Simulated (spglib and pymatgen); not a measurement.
Space group P2₁ (No. 4); a = 5.4313 Å, b = 5.4637 Å, c = 5.4843 Å, α = γ = 90.00°, β = 90.34°

```json
[
 {"atom": "Co", "site": "2a", "symmetry": "1", "x": "0.4964", "y": "0.0010", "z": "0.2485"},
 {"atom": "Co", "site": "2a", "symmetry": "1", "x": "0.0009", "y": "0.4973", "z": "0.2455"},
 {"atom": "P", "site": "2a", "symmetry": "1", "x": "0.1124", "y": "0.1153", "z": "0.1330"},
 {"atom": "S", "site": "2a", "symmetry": "1", "x": "0.6170", "y": "0.3865", "z": "0.3622"},
 {"atom": "S", "site": "2a", "symmetry": "1", "x": "0.1115", "y": "0.3866", "z": "0.6374"},
 {"atom": "S", "site": "2a", "symmetry": "1", "x": "0.3827", "y": "0.6133", "z": "0.1364"}
]
```

Task: Expand the sites to the full conventional cell.

Result: 12 atoms, in fractional coordinates:

```tsv
atom	x	y	z
Co	0.4964	0.0010	0.2485
Co	0.5036	0.5010	0.7515
Co	0.0009	0.4973	0.2455
Co	0.9991	0.9973	0.7545
P	0.1124	0.1153	0.1330
P	0.8876	0.6153	0.8670
S	0.3830	0.8865	0.6378
S	0.6170	0.3865	0.3622
S	0.1115	0.3866	0.6374
S	0.8885	0.8866	0.3626
S	0.3827	0.6133	0.1364
S	0.6173	0.1133	0.8636
```

The structure is the DFT-relaxed one (GGA, GGA+U or r2SCAN) of Materials Project entry mp-1226453. Analysis: spglib and pymatgen, 0.01 Å.
